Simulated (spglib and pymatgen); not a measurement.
Space group Cmcm (No. 63); a = 4.117 Å, b = 14.493 Å, c = 9.287 Å, α = β = γ = 90.00°

```json
[
 {"atom": "Yb", "site": "4a", "symmetry": "2/m..", "x": "0.0000", "y": "0.0000", "z": "0.0000"},
 {"atom": "Nd", "site": "4c", "symmetry": "m2m", "x": "0.0000", "y": "0.2488", "z": "0.7500"},
 {"atom": "Se", "site": "4c", "symmetry": "m2m", "x": "0.0000", "y": "0.1096", "z": "0.2500"},
 {"atom": "Se", "site": "8f", "symmetry": "m..", "x": "0.0000", "y": "0.3585", "z": "0.0755"}
]
```

Question: How many optical modes are there at Γ, of which symmetry, and which show in IR and Raman spectra?

Answer: Point group mmm, 10 atoms in the primitive cell, 30 modes. Γ = 4Ag + 3B1g + B2g + 4B3g + 2Au + 6B1u + 6B2u + 4B3u. Acoustic: B1u + B2u + B3u. IR active: 5B1u + 5B2u + 3B3u. Raman active: 4Ag + 3B1g + B2g + 4B3g. Silent: 2Au. (Labels as in phonopy's character tables, standard setting.)

Structure: Materials Project mp-11787, relaxed with DFT. (spglib and pymatgen; tolerance 0.01 Å.)
